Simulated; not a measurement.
Input and output of a self-consistent single point for a (110) slab of TiAl (cut from a parent of space group no. 123; 10 atoms in the cell) (unnamed code).

Method of the run: PBE (plane waves, PAW; the unnamed code).

The change in words: vacuum of 6 angstrom (first run: 14 Å). Reference geometry:
```yaml
crystal:
  lattice:
    - [4.09035, 0.00000, 0.00000]
    - [0.00000, 4.02224, 0.00000]
    - [0.00000, 0.00000, 22.04452]
  atoms:
    - { symbol: Ti, position: [0.00000, 0.75000, 0.31754] }
    - { symbol: Al, position: [0.50000, 0.25000, 0.31754] }
    - { symbol: Ti, position: [0.00000, 0.25000, 0.40877] }
    - { symbol: Al, position: [0.50000, 0.75000, 0.40877] }
    - { symbol: Ti, position: [0.00000, 0.75000, 0.50000] }
    - { symbol: Al, position: [0.50000, 0.25000, 0.50000] }
    - { symbol: Ti, position: [0.00000, 0.25000, 0.59123] }
    - { symbol: Al, position: [0.50000, 0.75000, 0.59123] }
    - { symbol: Ti, position: [0.00000, 0.75000, 0.68246] }
    - { symbol: Al, position: [0.50000, 0.25000, 0.68246] }
```

Reference input (self-consistent single point, DFT, PBE, plane waves, default PAW files): basis.ecutwfc = 420 eV; kpoints.mp_grid.grid = 5 6 1; hamiltonian.xc = pbe; hamiltonian.pseudopotentials = {kind: paw} (the program's default PAW files); scf.occupations.method = gaussian; scf.occupations.width = 0.1 eV. This run's input differs from it in these lines:

Input for the unnamed code:
```diff
@@ -4,14 +4,14 @@
     - [0.000000, 4.022236, 0.000000]
-    - [0.000000, 0.000000, 22.044520]
+    - [0.000000, 0.000000, 14.044530]
   atoms:
-    - { symbol: Ti, position: [0.000000, 0.750000, 0.317539] }
-    - { symbol: Al, position: [0.500000, 0.250000, 0.317539] }
-    - { symbol: Ti, position: [0.000000, 0.250000, 0.408769] }
-    - { symbol: Al, position: [0.500000, 0.750000, 0.408769] }
-    - { symbol: Ti, position: [0.000000, 0.750000, 0.500002] }
-    - { symbol: Al, position: [0.500000, 0.250000, 0.500002] }
-    - { symbol: Ti, position: [0.000000, 0.250000, 0.591231] }
-    - { symbol: Al, position: [0.500000, 0.750000, 0.591231] }
-    - { symbol: Ti, position: [0.000000, 0.750000, 0.682461] }
-    - { symbol: Al, position: [0.500000, 0.250000, 0.682461] }
+    - { symbol: Ti, position: [0.000000, 0.750000, 0.213606] }
+    - { symbol: Al, position: [0.500000, 0.250000, 0.213606] }
+    - { symbol: Ti, position: [0.000000, 0.250000, 0.356802] }
+    - { symbol: Al, position: [0.500000, 0.750000, 0.356802] }
+    - { symbol: Ti, position: [0.000000, 0.750000, 0.500003] }
+    - { symbol: Al, position: [0.500000, 0.250000, 0.500003] }
+    - { symbol: Ti, position: [0.000000, 0.250000, 0.643198] }
+    - { symbol: Al, position: [0.500000, 0.750000, 0.643198] }
+    - { symbol: Ti, position: [0.000000, 0.750000, 0.786394] }
+    - { symbol: Al, position: [0.500000, 0.250000, 0.786394] }
 basis:
```

Log, with long lists cut:

```
SCF iter   1: F=—  HF=-15186.473471 eV  |F-HF|=—  |Δ(HF+E_count)|=         —  Δρ=5.30e-3  dr2=5.77e-1  ethr=1.77e-3  ⟨swp⟩=7.3  Hψ=2436  notcnv=0
all-band conjugate gradients solve this SCF's bands
preconditioner: auto → LDOS
SCF iter   2: F=—  HF=-15186.455867 eV  |F-HF|=—  |Δ(HF+E_count)|=   1.76e-2  Δρ=1.78e-3  dr2=2.53e-2  ethr=7.70e-4  ⟨swp⟩=2.2  Hψ=718  notcnv=0  defer=11
   [... lines left out ...]
SCF iter   4: F=—  HF=-15186.456711 eV  |F-HF|=—  |Δ(HF+E_count)|=   4.56e-5  Δρ=1.50e-4  dr2=6.82e-5  ethr=7.16e-7  ⟨swp⟩=2.8  Hψ=842  notcnv=0  defer=11
SCF iter   5: F=—  HF=-15186.456849 eV  |F-HF|=—  |Δ(HF+E_count)|=   1.38e-4  Δρ=4.07e-5  dr2=6.04e-6  ethr=9.09e-8  ⟨swp⟩=2.7  Hψ=931  notcnv=0  defer=9
SCF iter   6: F=—  HF=-15186.456849 eV  |F-HF|=—  |Δ(HF+E_count)|=   1.80e-8  Δρ=1.04e-5  dr2=3.62e-7  ethr=8.06e-9  ⟨swp⟩=2.0  Hψ=807  notcnv=0  defer=9
SCF iter   7: F=-15186.456849 eV  HF=-15186.456849 eV  |F-HF|=4.60e-8  |Δ(HF+E_count)|=   3.39e-8  Δρ=4.06e-6  dr2=5.85e-8  ethr=1.33e-10  ⟨swp⟩=13.4  Hψ=2544  notcnv=0
SCF 1 converged in 7 iterations: F = -15186.456849 eV  dr2 = 5.85e-8
Free energy (F): -15186.456849 eV
Internal energy: -15186.403973 eV  (E = F + TS)
E sigma→0 (E₀):  -15186.430411 eV
Entropy (-TS):   -0.052876 eV (-5.288 meV/atom)
Fermi energy:    6.683850 eV
--- Forces (eV/Å), atoms counted from 1 ---
  atom   1  Ti     0.00000000     0.00000000     0.47484126
  atom   2  Al     0.00000000     0.00000000     0.17828667
  atom   3  Ti     0.00000000     0.00000000    -0.02569677
  atom   4  Al     0.00000000     0.00000000    -0.34405305
  atom   5  Ti     0.00000000     0.00000000     0.00000000
  atom   6  Al     0.00000000     0.00000000     0.00000000
  atom   7  Ti     0.00000000     0.00000000     0.02569677
  atom   8  Al     0.00000000     0.00000000     0.34405305
  atom   9  Ti     0.00000000     0.00000000    -0.47484126
  atom  10  Al     0.00000000     0.00000000    -0.17828667
--- Stress (GPa, compression-positive) ---
       -3.494952       0.000000       0.000000
        0.000000      -5.743542       0.000000
        0.000000       0.000000      -2.643259
  P = ⅓ Tr σ = -3.9606 GPa (-39.606 kbar)
  The stress holds the Pulay correction. Without it, at fixed plane waves, as pw.x and ABINIT print it: P = -3.9901 GPa
```

The run converged in 7 iterations. Against the reference run the free energy goes up by 1.3 meV/atom and the largest force goes from 0.449 to 0.475 eV/Å.

The starting cell has typed, rounded lattice constants, without a prior relaxation at this level. The slab is cut from that crystal, and its faces are unrelaxed. Its lattice was rescaled by up to half a per cent. Spin polarisation is off.
